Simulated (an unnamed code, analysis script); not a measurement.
## MnPd: exchange couplings from spin spirals, by hand

Solve by hand for the leading couplings of MnPd from a few spiral energies, and test them on the rest.

Calculated with the unnamed code; PBE, PAW (library files).

Experimental background.

“Crystal and magnetic structure of antiferromagnetic Mn2PtPd” (2020, arxiv:2003.11569) quotes from earlier work for MnPd, L1_0 (CuAu-I type) (bulk crystal): ordering temperature (Neel temperature) 780 K [literature value quoted for comparison; sample details not given].

## (1) Starting point

It takes space group P4/mmm (No. 123, tetragonal). The conventional cell has a = 2.877 Å, b = 2.877 Å, c = 3.585 Å, α = 90.00°, β = 90.00°, γ = 90.00°. Mn has 8 Pd at 2.71 Å and 4 Mn at 2.88 Å nearest. Nearest to Pd lie 8 Mn at 2.71 Å and 4 Pd at 2.88 Å. Farther neighbours are not listed.

## (2) One of the runs

File input.yaml:

```yaml
crystal:
  lattice:
    - [2.877, 0.0, 0.0]
    - [0.0, 2.877, 0.0]
    - [0.0, 0.0, 3.585]
  atoms:
    - { symbol: Mn, position: [0.0, 0.0, 0.0], spin: 3.89, spin_axis: [1.0, 0.0, 0.0] }
    - { symbol: Pd, position: [0.5, 0.5, 0.5] }
kpoints:
  mp_grid: { grid: [12, 12, 12] }
hamiltonian:
  xc: pbe
scf:
  occupations: { method: fermi_dirac, width: 0.05 }
  max_iter: 120
  convergence: { dr2_threshold: 1.0e-08 }
basis:
  ecutwfc: 420.0
magnetization:
  noncollinear: true
  spin_spiral: { q: [0.5, 0.5, 0.0] }
checkpoint:
  read: start
```

Run with:

```console
$ dft run input.yaml --threads 1 --pin off --max-ram 2048MiB --backend cpu --events-out ev --progress --plain --runs-dir out
```

Numbers of over 12 decimals in the logs are rounded to 6 here.

The log of the run:

```text
Warning: checkpoint.read: spin treatment differs: saved collinear, current noncollinear; the saved charge density seeds this run and the saved magnetisation is carried along the axis that this deck's starting moments share; the saved density holds an absolute magnetisation of 4.4e0 μB; saved orbitals and DFT+U occupations are not carried; the saved PAW projector densities are carried along that axis
[...]
E_nonlocal   = 462.997031
  E_hartree    = 1503.098388
  E_xc         = -281.361441
  E_vxc        = -355.766989  (∫ρ·V_xc dr)
  E_paw        = -5052.806822  (= ΣΔE_a)
  E_vpaw       = -631.675628  (= ΣTr[D̂ρ^β])
  E_aug_tail   = 0.000195  (compensation charges beyond the density's cutoff)
  E_ewald      = -4627.888324
  E_smearing   = -0.002546  (= −TS)
  E_closure    = 0.000000  (closes the sum)
  Σ components = -10872.271479   (vs F -10872.271479, Δ=0.00e0)
[key lines of the parts left out:]
SCF converged after 9 iterations
Magnetization: |M| = 3.3829 μB,  M = (+3.3829, +0.0000, +0.0000) μB
Free energy (F): -10872.271479 eV
Fermi energy:    17.900159 eV
```

Run time: 2.6 min. Hardware: 1 thread of Arm Neoverse V1, shared host; peak memory 0.85 GiB.

## (3) The energies

All runs are this input with another q; energies count from q = 0, for the one Mn atom of the cell, with the moments at 90° to the axis. The moment in the atom's sphere stays within 2 % of 3.89 μB.

| q (reciprocal lattice) | E(q) − E(0) (meV) |
| --- | --- |
| (0, 0.167, 0) | -28.64 |
| (0, 0.333, 0) | -94.36 |
| (0, 0.5, 0) | -125.42 |
| (0.167, 0.5, 0) | -146.19 |
| (0.333, 0.5, 0) | -216.24 |
| (0.5, 0.5, 0) | -272.88 |
| (0.333, 0.333, 0) | -182.16 |
| (0.167, 0.167, 0) | ? |
| (0, 0, 0.333) | 9.63 |
| (0, 0, 0.5) | 17.78 |

Wanted: the energy at q = (0.167, 0.167, 0).

## (4) The model

With E = −Σ J_ij e_i·e_j over ordered pairs of unit vectors, a spiral of cone angle θ has e_i·e_j = cos²θ + sin²θ cos(2π q·n) for atoms a lattice vector n apart. So E(q) − E(0) = sin²θ Σ_shells J_s c_s(q), with c_s(q) = Σ_n [1 − cos(2π q·n)] over the vectors of shell s; here sin²θ = 1.

The nearest 3 shells of Mn: 4 atoms at 2.88 Å, 2 atoms at 3.58 Å and 4 atoms at 4.07 Å.

| q | c_1 | c_2 | c_3 |
| --- | --- | --- | --- |
| (0, 0.167, 0) | 1 | 0 | 2 |
| (0, 0.333, 0) | 3 | 0 | 6 |
| (0, 0.5, 0) | 4 | 0 | 8 |
| (0.167, 0.5, 0) | 5 | 0 | 6 |
| (0.333, 0.5, 0) | 7 | 0 | 2 |
| (0.5, 0.5, 0) | 8 | 0 | 0 |
| (0.333, 0.333, 0) | 6 | 0 | 3 |
| (0.167, 0.167, 0) | 2 | 0 | 3 |
| (0, 0, 0.333) | 0 | 3 | 0 |
| (0, 0, 0.5) | 0 | 4 | 0 |

## (5) Solving for the couplings

3 wavevectors fix 3 couplings:

- 1 J_1 + 0 J_2 + 2 J_3 = -28.64 meV, at q = (0, 0.167, 0)
- 8 J_1 + 0 J_2 + 0 J_3 = -272.88 meV, at q = (0.5, 0.5, 0)
- 0 J_1 + 3 J_2 + 0 J_3 = 9.63 meV, at q = (0, 0, 0.333)

The solution is J_1 = -34.1 meV, J_2 = 3.21 meV and J_3 = 2.73 meV. The other points test it:

| q | from the model (meV) | computed (meV) |
| --- | --- | --- |
| (0, 0.333, 0) | -85.92 | -94.36 |
| (0, 0.5, 0) | -114.56 | -125.42 |
| (0.167, 0.5, 0) | -154.14 | -146.19 |
| (0.333, 0.5, 0) | -233.30 | -216.24 |
| (0.333, 0.333, 0) | -196.45 | -182.16 |
| (0, 0, 0.5) | 12.84 | 17.78 |

At the withheld point, 2 × (-34.1) + 0 × (3.21) + 3 × (2.73) = -60.0 meV.

## (6) An ordering temperature

In mean field, classical unit spins order at k_BT = (2/3) J(q*), where J(q) = J(0) − Σ J_s c_s(q) and q* makes it largest. Here J(0) = 4 × (-34.1) + 2 × (3.21) + 4 × (2.73) = -119 meV. On a grid of twelfths the sum Σ J_s c_s is lowest, -273 meV, at q* = (0.5, 0.5, 0) (or a point equivalent to it), so J(q*) = 153.8 meV. T = 2 × 153.8 / (3 × 0.08617) = 1190 K.

## (7) Results

| Item | Value |
| --- | --- |
| predicted at the withheld point | -60.0 meV |
| computed there | -59.2 meV |
| J_1 | -34.1 meV |
| J_2 | 3.21 meV |
| J_3 | 2.73 meV |
| mean-field temperature by hand | 1190 K |

In words: The model predicts -60.0 meV at the withheld point, and the run gave -59.2 meV, a miss of 0.28 % of the energy range. The points that fix the couplings were chosen among well-conditioned sets, weighing the miss at the visible test points against simple coefficients; there 3 shells miss by up to 17 meV, 5.9 % of the range. A least-squares fit of 3 shells to the points with a result, r.m.s. miss 6.8 meV, gives J_1 = -32.5, J_2 = 4.00 and J_3 = 1.48 meV and 1113 K. Mean field leaves out fluctuations and runs high. No spin–orbit coupling is included. Energies are free energies at a smearing of 0.05 eV, and with partly filled levels differences shift, at times strongly, as the smearing goes to zero.

Comparison with the measured values:

| quantity | measured | mean field, by hand |
| --- | --- | --- |
| ordering temperature (K) | 780 | 1190 (+52.6 %) |

Measured values from arxiv:2003.11569 (2020).

Verdict: The ordering temperature is off by +52.6 %: a clear miss. Mean-field temperatures run high for given couplings and spin length. No cell relaxation is part of this session.

[Logs and program files are shortened in this print: banners, set-up blocks, solver, clock and traceback lines can be left out without a mark of their own.]

[Logs are printed without paths, hosts, clocks, repeated set-up lines and the standing remarks that a program may print on its own settings, such as how far it seeks lower states.]

[Hosts, paths, dates, database ids (printed as entryN), source tags and the programs' standing remarks are cut or masked in the printed files.]
